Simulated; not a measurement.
A self-consistent single point of CuZn (P4mm, 2 atoms in the cell) with the unnamed code.

Level of theory: PBE, harder PAW files (source: dft) (plane waves; the unnamed code).

The change in words: lattice scaled by 0.98; basis.ecutwfc: 420 eV → 700 eV; hamiltonian.pseudopotentials: {kind: paw} (the program's default PAW files) → {kind: paw, source: dft}. Reference geometry:
```
CuZn
1.0
    2.94115     0.00000     0.00000
    0.00000     2.94115     0.00000
    0.00000     0.00000     2.94115
Zn Cu
1 1
Cartesian
  1.47057   1.47057   1.52057
  0.00000   0.00000   0.00000
```

Reference input (self-consistent single point, DFT, PBE, plane waves, PAW files): basis.ecutwfc = 420 eV; kpoints.mp_grid.grid = 11 11 11; hamiltonian.xc = pbe; hamiltonian.pseudopotentials = {kind: paw} (the program's default PAW files); scf.occupations.method = gaussian; scf.occupations.width = 0.1 eV. This run's input differs from it in these lines:

Input for the unnamed code:
```diff
@@ -3,5 +3,5 @@
   lattice:
-    - [2.941150, 0.000000, 0.000000]
-    - [0.000000, 2.941150, 0.000000]
-    - [0.000000, 0.000000, 2.941150]
+    - [2.882327, 0.000000, 0.000000]
+    - [0.000000, 2.882327, 0.000000]
+    - [0.000000, 0.000000, 2.882327]
   atoms:
@@ -10,3 +10,3 @@
 basis:
-  ecutwfc: 420.0
+  ecutwfc: 700.0
 kpoints:
@@ -15,3 +15,3 @@
   xc: pbe
-  pseudopotentials: { paw: { folder: ./paw }, kind: paw }
+  pseudopotentials: { kind: paw, source: dft }
 scf:
```

Output, abridged:

```
SCF iter   1: F=—  HF=-14110.581820 eV  |F-HF|=—  |Δ(HF+E_count)|=         —  Δρ=2.71e-1  dr2=1.42e1  ethr=3.10e-3  ⟨swp⟩=5.7  Hψ=11680  notcnv=0
all-band conjugate gradients solve this SCF's bands
preconditioner: auto → none
SCF iter   2: F=—  HF=-14108.716157 eV  |F-HF|=—  |Δ(HF+E_count)|=    1.87e0  Δρ=8.85e-2  dr2=1.86e0  ethr=3.10e-3  ⟨swp⟩=3.0  Hψ=5915  notcnv=0  defer=44
   [... lines left out ...]
SCF iter   5: F=—  HF=-14108.375743 eV  |F-HF|=—  |Δ(HF+E_count)|=   8.14e-4  Δρ=1.17e-3  dr2=2.51e-4  ethr=1.11e-5  ⟨swp⟩=2.3  Hψ=4397  notcnv=0  defer=55
SCF iter   6: F=—  HF=-14108.375733 eV  |F-HF|=—  |Δ(HF+E_count)|=   9.73e-6  Δρ=4.99e-4  dr2=5.43e-5  ethr=6.44e-7  ⟨swp⟩=2.0  Hψ=4080  notcnv=0  defer=55
SCF iter   7: F=—  HF=-14108.375717 eV  |F-HF|=—  |Δ(HF+E_count)|=   1.60e-5  Δρ=1.21e-4  dr2=3.24e-6  ethr=1.39e-7  ⟨swp⟩=1.8  Hψ=3166  notcnv=0  defer=55
SCF iter   8: F=-14108.375716 eV  HF=-14108.375716 eV  |F-HF|=4.14e-8  |Δ(HF+E_count)|=   6.41e-7  Δρ=1.36e-5  dr2=4.10e-8  ethr=2.56e-10  ⟨swp⟩=6.7  Hψ=14478  notcnv=0
SCF 1 converged in 8 iterations: F = -14108.375716 eV  dr2 = 4.10e-8
Free energy (F): -14108.375716 eV
Internal energy: -14108.373508 eV  (E = F + TS)
E sigma→0 (E₀):  -14108.374612 eV
Entropy (-TS):   -0.002208 eV (-1.104 meV/atom)
Fermi energy:    17.670128 eV
--- Forces (eV/Å), atoms counted from 1 ---
  atom   1  Zn     0.00000000     0.00000000    -0.31139529
  atom   2  Cu     0.00000000     0.00000000     0.31145057
--- Stress (GPa, compression-positive) ---
       11.915133       0.000000       0.000000
        0.000000      11.915133       0.000000
        0.000000       0.000000      11.731142
  P = ⅓ Tr σ = 11.8538 GPa (118.538 kbar)
  The stress holds the Pulay correction. Without it, at fixed plane waves, as pw.x and ABINIT print it: P = 11.8470 GPa
```

The run converged in 8 iterations. Against the reference run the pressure goes from 2.72 to 11.85 GPa and the largest force goes from 0.246 to 0.311 eV/Å.

The starting cell has typed, rounded lattice constants, without a prior relaxation at this level. Its lattice was rescaled by up to half a per cent. One atom was moved a little off its site on purpose. For this run, on top of that: lattice scaled by 0.98. Spin polarisation is off. The unnamed code's pressure includes its estimate of the finite-basis (Pulay) stress.
